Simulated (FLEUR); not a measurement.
### Magnetic state of Cr3PtN from several starts

Symmetry: Pm-3m, No. 221, cubic system. Conventional cell: a = 3.913 Å, b = 3.913 Å, c = 3.913 Å, α = 90.00°, β = 90.00°, γ = 90.00°. Nearest to Cr lie 2 N at 1.96 Å. Pt has 12 Cr at 2.77 Å nearest. N has 6 Cr at 1.96 Å nearest. Farther neighbours and most contacts between anions are not listed.

| Property | Result |
| --- | --- |
| method | PBE; all-electron FLAPW, Dirac cores, scalar-relativistic bands (and 1 further level or step) |
| program | FLEUR MaX-R8.1 |
| settings of one run | kmax 4.4 1/bohr, gmax 13.2 1/bohr, muffin tin radii Cr: 2.3, Pt: 2.8, N: 1.3 bohr, lmax Cr: [8, 6], Pt: [10, 8], N: [6, 4], hist occupations, smearing width 0.03 eV, mixer Anderson, mixing 0.05, max iterations 90, stop 2.00e-5 me/bohr³, collinear spin, 8×8×8 k-mesh, mesh matched on, starting moments 2.5 2.5 -2.5 0 0 μB |
| notes | The run is spin-polarised, with a total moment of 1.26 μB a cell. Only 3 starts were tried; other patterns of signs, canted and longer-period orders were not. |
| lowest state found | ferrimagnetic (initial ferri ++-) |
| largest site spin moment | 2.14 μB |
| next finished state | ferromagnetic, 137 meV a seeded atom higher |
| energy gained by spin polarisation | 146 meV a seeded atom |
| orbital moment on the atom of largest spin, along its spin (spin–orbit run) | 0.0344 μB |

The lowest state found is ferrimagnetic, reached from the start ferri ++-, with moments up to 2.14 μB. The next finished state costs 137 meV a seeded atom.

Wall times in the study that this comes from, which may hold more runs than are used here (FLEUR, SCF, Cr3PtN, 5 atoms, k-mesh 8×8×8), all on 4 MPI ranks of Arm Neoverse V1, shared host:

| level | runs | wall time |
| --- | --- | --- |
| PBE, LAPW, spin-polarised | 2 | 3.3 to 5.6 min each |
| PBE, LAPW | 1 | 47 s |
| PBE, LAPW, spin-orbit | 1 | 16 min |

[Hosts, paths, dates, database ids (printed as entryN), source tags and the programs' standing remarks are cut or masked in the printed files.]

[Where a cell is said to come from a database of computed structures, the database is the Materials Project.]
